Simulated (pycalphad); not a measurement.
Source of the numbers: pycalphad with the COST 507 light-alloy database (1999); pressure 1 atm. The data set is of 1999 and partly superseded. Diffusion is slow at the low end, where real alloys seldom reach equilibrium.

Question: How does the equilibrium phase assembly of Al-3.628Zn (wt.%) change on cooling from 827 °C to 77 °C?

Answer: 
```
T (°C)  phases above    phases below
------  ------------  --------------
654.3         liquid    fcc + liquid
646.0   fcc + liquid             fcc
87.4             fcc  fcc + hcp (Zn)
```
Changes were sought between steps of 25 K, so a narrower field can be missed.
